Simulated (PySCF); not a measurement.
C3H12BN, charge +1, doublet, at a GFN2-xTB geometry (a state made from the parent by changing its charge; the spin is typed, not shown lowest). Base run: R2SCAN/3-21G (PySCF).

The PySCF input:
```python
from pyscf import gto, scf, dft

mol = gto.Mole()
mol.atom = '''
    B     0.70004647    0.99439565    1.02337154
    H     1.86700415    1.18348846    0.76635640
    H     0.55226165    2.15138422    0.70188544
    H     0.46951463    0.71989520    2.13914012
    C     0.31466106    0.35519733   -1.38744051
    N     0.01122921    0.01634462    0.01487759
    C    -1.45051649    0.07208607    0.20929031
    C     0.47675566   -1.35856880    0.27968277
    H    -0.17683315   -0.34411200   -2.06437442
    H     1.38710755    0.30839832   -1.56725986
    H    -0.03416762    1.35937788   -1.62110487
    H    -1.70734277   -0.20763440    1.22876346
    H    -1.95014737   -0.61320470   -0.47662127
    H    -1.81962191    1.07901953    0.02296946
    H    -0.00103253   -2.05884750   -0.40669724
    H     1.55517643   -1.42572537    0.14773087
    H     0.23384289   -1.65071778    1.29901574
'''
mol.basis = '3-21g'
mol.charge = 1
mol.spin = 1
mol.verbose = 4
mol.build()

mf = dft.UKS(mol)
mf.xc = 'r2scan'
mf.kernel()
mf.analyze()
```

Variants of this job, named by their change:

| change | ΔE vs base (mEh) | fitting functions |
|---|---|---|
| base | 0.000 | - |
| auxbasis = cc-pvtz-jkfit | -0.158 | 755 |
| auxbasis = def2-universal-jfit | -0.455 | 377 |
| auxbasis = cc-pvqz-jkfit | -0.100 | 1142 |
| auxbasis = cc-pvtz-ri | -0.153 | 765 |
| auxbasis = autoaux | -9.861 | 454 |
| auxbasis = def2-svp-ri | -9.146 | 408 |
| auxbasis = def2-universal-jkfit | -0.277 | 593 |
| auxbasis = even-tempered beta=1.6 | -9.116 | 511 |
| auxbasis = def2-tzvp-ri | -0.276 | 560 |

A fitting set is made for a task (jfit for Coulomb, jkfit for Coulomb and exchange, ri for correlation) and for a family of orbital bases.

Open shells are given as the SCF converged; they aren't shown to be the lowest states, and a large step between rows can be another state.
